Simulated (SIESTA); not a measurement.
## A self-consistent single point of NiS2 (P1, 3 atoms in the cell) with SIESTA

Computed with GGA PBEsol, numerical atomic orbitals DZP, PseudoDojo PBEsol standard norm-conserving potentials (rewritten from UPF to PSML) in SIESTA.

The input file:

```
# files in the folder: Ni.psml S.psml (PseudoDojo PBEsol standard)
SystemName  NiS2
SystemLabel nis2

NumberOfAtoms                3
NumberOfSpecies              2
%block ChemicalSpeciesLabel
  1 28 Ni
  2 16 S
%endblock ChemicalSpeciesLabel
LatticeConstant              1.0 Bohr
%block LatticeVectors
     0.000000000    5.379540051    5.379540051
     5.379540051    0.000000000    5.379540051
     5.379540051    5.379540051    0.000000000
%endblock LatticeVectors
AtomicCoordinatesFormat      Ang
%block AtomicCoordinatesAndAtomicSpecies
    -0.039350349   -0.080488444    0.007057044  1
     1.457673790    1.491766228    1.379992222  2
     4.275139406    4.282182216    4.306407888  2
%endblock AtomicCoordinatesAndAtomicSpecies

XC.functional                GGA
XC.authors                   PBEsol
PAO.BasisSize                DZP
PAO.EnergyShift              0.01 Ry
MeshCutoff                   350 Ry
%block kgrid.MonkhorstPack
    5   0   0  0.0
    0   5   0  0.0
    0   0   5  0.0
%endblock kgrid.MonkhorstPack
OccupationFunction           MP
OccupationMPOrder            0
ElectronicTemperature        1160.45 K
Spin                         polarized
%block DM.InitSpin
  1 +2.00
  2 +0.00
  3 +0.00
%endblock DM.InitSpin

MaxSCFIterations             150
SCF.Mixer.Method             Pulay
SCF.Mixer.Weight             0.1
SCF.Mixer.History            6
SCF.DM.Tolerance             1.0E-05
Diag.ParallelOverK           true
WriteForces                  true
Charge.Mulliken              end
```

Output (repeated stretches shortened):

```
reinit: Reading from file input.fdf

reinit: System Name: NiS2
reinit: System Label: nis2

NOTE on units for spin output:
{S} is the spin magnetic moment, in units of the Bohr magneton,
assuming a g-factor for the electron spin of exactly 2.
The spin magnetic moment is then numerically equal to the charge inbalance,
in units of electrons, between the spin-up and -down channels.

coor:   Atomic-coordinates input format  =     Cartesian coordinates
coor:                                          (in Angstroms)

siesta: Atomic coordinates (Bohr) and species
siesta:     -0.07436  -0.15210   0.01334  1        1
siesta:      2.75460   2.81903   2.60781  2        2
siesta:      8.07884   8.09215   8.13793  2        3

siesta: System type = bulk

initatomlists: Number of atoms, orbitals, and projectors:      3    45    54

siesta: ******************** Simulation parameters ****************************
redata: Spin configuration                          = collinear
redata: Time-Reversal Symmetry                      = T
redata: Number of Atomic Species                    =        2
redata: Mesh Cutoff                                 =   350.0000 Ry
redata: Net charge of the system                    =     0.0000 |e|
redata: Min. number of SCF Iter                     =        0
redata: Max. number of SCF Iter                     =      150
redata: SCF convergence failure will abort job
redata: SCF mix quantity                            = Hamiltonian
redata: Mix DM or H after convergence               =   F
redata: Recompute H after scf cycle                 =   F
redata: Mix DM in first SCF step                    =   T
redata: No kicks to SCF
redata: DM Mixing Weight for Kicks                  =     0.5000
redata: Require Harris convergence for SCF          =   F
redata: Harris energy tolerance for SCF             =     0.000100 eV
redata: Require DM convergence for SCF              =   T
   [... lines left out ...]
diag: Used triangular part                          = Lower
diag: Absolute tolerance                            =  0.100E-15
diag: Orthogonalization factor                      =  0.100E-05
diag: Memory factor                                 =  1.0000

superc: Internal auxiliary supercell:     5 x     5 x     5  =     125
superc: Number of atoms, orbitals, and projectors:    375   5625   6750

                        Single-point calculation

superc: Internal auxiliary supercell:     5 x     5 x     5  =     125
superc: Number of atoms, orbitals, and projectors:    375   5625   6750

outcell: Unit cell vectors (Ang):
        0.000000    2.846730    2.846730
        2.846730    0.000000    2.846730
        2.846730    2.846730    0.000000

outcell: Cell vector modules (Ang)   :    4.025884    4.025884    4.025884
outcell: Cell angles (23,13,12) (deg):     60.0000     60.0000     60.0000
outcell: Cell volume (Ang**3)        :     46.1391
new_DM -- step:     1
Initializing Density Matrix...

Attempting to read DM from file... Failed...
DM filled with atomic data (user-defined):

InitMesh: MESH = 40 x 40 x 40 = 64000
InitMesh: Mesh cutoff (required, used) =   350.000   409.252 Ry

stepf: Methfessel-Paxton step function
       Using Hermite-Gauss polynomials of order  0
        iscf     Eharris(eV)        E_KS(eV)     FreeEng(eV)     dDmax    Ef(eV) dHmax(eV)
   scf:    1    -5039.076934    -5119.288341    -5119.308973  0.590990 -1.616435 43.015230
     spin moment: {S} , |S| = {        0.0        0.0    2.38222 }     2.38222
   scf:    2    -5157.341553    -5158.938144    -5158.947708  0.461697 -3.165490  2.944775
     spin moment: {S} , |S| = {        0.0        0.0    0.95052 }     0.95052
   scf:    3    -5159.234660    -5159.146362    -5159.156442  0.026507 -3.140266  0.908086
     spin moment: {S} , |S| = {        0.0        0.0    1.01532 }     1.01532
   scf:    4    -5158.906571    -5159.128828    -5159.140060  0.053266 -3.400092  2.541002
     spin moment: {S} , |S| = {        0.0        0.0    0.90447 }     0.90447
   scf:    5    -5158.778974    -5158.966615    -5158.978529  0.011739 -3.374386  3.601678
     spin moment: {S} , |S| = {        0.0        0.0    0.93224 }     0.93224
   scf:    6    -5159.356910    -5159.175595    -5159.185282  0.037782 -3.329323  2.374681
   [... lines left out ...]
   scf:   21    -5159.308336    -5159.308341    -5159.323424  0.000025 -3.318798  0.000807
     spin moment: {S} , |S| = {        0.0        0.0    0.63096 }     0.63096
   scf:   22    -5159.308318    -5159.308329    -5159.323424  0.000052 -3.318788  0.000608
     spin moment: {S} , |S| = {        0.0        0.0    0.63048 }     0.63048
   scf:   23    -5159.308239    -5159.308284    -5159.323424  0.000189 -3.318661  0.000313
     spin moment: {S} , |S| = {        0.0        0.0    0.62881 }     0.62881
   scf:   24    -5159.308272    -5159.308278    -5159.323424  0.000025 -3.318633  0.000262
     spin moment: {S} , |S| = {        0.0        0.0    0.62860 }     0.62860
   scf:   25    -5159.308277    -5159.308278    -5159.323424  0.000011 -3.318589  0.000100
     spin moment: {S} , |S| = {        0.0        0.0    0.62853 }     0.62853
   scf:   26    -5159.308275    -5159.308276    -5159.323424  0.000006 -3.318600  0.000073
     spin moment: {S} , |S| = {        0.0        0.0    0.62846 }     0.62846
SCF Convergence by DM+H criterion
max |DM_out - DM_in|         :     0.0000062541
max |H_out - H_in|      (eV) :     0.0000733963
SCF cycle converged after 26 iterations

Using DM_out to compute the final energy and forces

siesta: E_KS(eV) =            -5159.3083

siesta: E_KS - E_eggbox =     -5159.3083

siesta: Atomic forces (eV/Ang):
     1    0.077746   -0.005965   -0.045833
     2   -0.144405   -0.173886    0.339832
     3    0.077514    0.189612   -0.267112
   Tot    0.010855    0.009761    0.026887
   Max    0.339832
   Res    0.178906    sqrt( Sum f_i^2 / 3N )
   Max    0.339832    constrained

Stress tensor Voigt[x,y,z,yz,xz,xy] (kbar):       73.60       74.27       71.90       -1.34       -0.32       -2.31
(Free)E + p*V (eV/cell)    -5161.4329
Target enthalpy (eV/cell)    -5159.3234

siesta: Program's energy decomposition (eV):
siesta: Ebs     =      -804.352702
siesta: Eions   =      6884.414484
siesta: Ena     =       719.207154
siesta: Ekin    =      2368.819162
siesta: Enl     =      -647.829922
siesta: Eso     =         0.000000
siesta: Edftu   =         0.000000
siesta: DEna    =        32.847276
siesta: DUscf   =         0.712920
siesta: DUext   =         0.000000
siesta: Ex      =      -698.570989
siesta: Ec      =       -50.079393
siesta: Exc     =      -748.650382
siesta: Eharris =     -5159.308275
siesta: Etot    =     -5159.308276
siesta: FreeEng =     -5159.323424

siesta: Atomic forces (eV/Ang):
siesta:      1    0.077746   -0.005965   -0.045833
siesta:      2   -0.144405   -0.173886    0.339832
siesta:      3    0.077514    0.189612   -0.267112
siesta: ----------------------------------------
siesta:    Tot    0.010855    0.009761    0.026887

siesta: Stress tensor (static) (eV/Ang**3):
siesta:     0.045935   -0.001443   -0.000201
siesta:    -0.001443    0.046354   -0.000833
siesta:    -0.000201   -0.000833    0.044874

siesta: Cell volume =         46.139069 Ang**3

siesta: Pressure (static):
siesta:                Solid            Molecule  Units
siesta:          -0.00049796         -0.00049002  Ry/Bohr**3
siesta:          -0.04572089         -0.04499164  eV/Ang**3
   [... lines left out ...]
siesta:         -73.25294063        -72.08454785  kBar
   [... lines left out ...]
   2  3.075   0.841   0.057   0.683   0.684   0.686  -0.006  -0.006  -0.006
              0.025   0.026   0.033   0.026   0.033
   3  3.072   0.842   0.056   0.681   0.684   0.686  -0.007  -0.006  -0.007
              0.025   0.025   0.033   0.026   0.033

mulliken: Qtot =       15.314

mulliken: Spin DOWN

Species: Ni
Atom  Qatom  Qorb
               3s      4s      4s      3py     3pz     3px     4py     4pz
               4px     3dxy    3dyz    3dz2    3dxz    3dx2-y2 3dxy    3dyz
               3dz2    3dxz    3dx2-y2
   1  8.754   0.999   0.329  -0.069   1.005   1.005   1.005   0.161   0.162
              0.162   0.775   0.770   0.994   0.764   0.990  -0.046  -0.046

             -0.080  -0.046  -0.079

Species: S
Atom  Qatom  Qorb
               3s      3s      3py     3pz     3px     3py     3pz     3px
               3Pdxy   3Pdyz   3Pdz2   3Pdxz   3Pdx2-y2
   2  2.965   0.839   0.055   0.656   0.654   0.656  -0.013  -0.012  -0.013
              0.025   0.026   0.032   0.026   0.032
   3  2.967   0.841   0.055   0.657   0.656   0.657  -0.013  -0.013  -0.013
              0.025   0.025   0.032   0.026   0.032

mulliken: Qtot =       14.686

Mulliken Atomic Populations:
Atom #   charge [q] valence [e]      Sz [e]  Species
     1     0.078611   17.921389    0.413867  Ni
     2    -0.039655    6.039655    0.110150  S
     3    -0.038956    6.038956    0.104439  S
 Total    -0.000000                0.628456
```

The run converged in 26 iterations.

The starting cell comes from a database of computed structures (which also holds hypothetical and non-ambient phases and stackings), without a prior relaxation at this level. Its atoms were displaced at random from the sites of space group no. 225. The moments shrank to a small part of their start, a low-spin state that need not be the lowest. Values carry the incompleteness of an atom-centred basis. With a pressure of about -7 GPa the cell is away from its equilibrium volume at this level.
